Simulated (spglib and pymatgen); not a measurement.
```cif
data_F24Rb12Y4
_chemical_formula_sum 'Rb12 Y4 F24'
_space_group_name_H-M_alt 'Fm-3m'
_space_group_IT_number 225
_space_group_name_Hall '-F 4 2 3'
_cell_length_a 9.54359
_cell_length_b 9.54359
_cell_length_c 9.54359
_cell_angle_alpha 90.000
_cell_angle_beta 90.000
_cell_angle_gamma 90.000
loop_
_atom_site_label
_atom_site_type_symbol
_atom_site_symmetry_multiplicity
_atom_site_Wyckoff_symbol
_atom_site_fract_x
_atom_site_fract_y
_atom_site_fract_z
_atom_site_occupancy
Rb1 Rb 8 c 0.25000 0.25000 0.25000 1
Rb2 Rb 4 b 0.50000 0.50000 0.50000 1
Y1 Y 4 a 0.00000 0.00000 0.00000 1
F1 F 24 e 0.00000 0.00000 0.22601 1
```

**Question.** Decompose the zone-centre vibrations into irreducible representations and say which are IR or Raman active.

**Answer.** Point group m-3m, 10 atoms in the primitive cell, 30 modes. Γ = A1g + Eg + T1g + 2T2g + 5T1u + T2u. Acoustic: T1u. IR active: 4T1u. Raman active: A1g + Eg + 2T2g. Silent: T1g + T2u. (Labels as in phonopy's character tables, standard setting.)

Coordinates from mp-1113917 of the Materials Project (computed, not measured). Worked out with spglib and pymatgen to 0.01 Å.
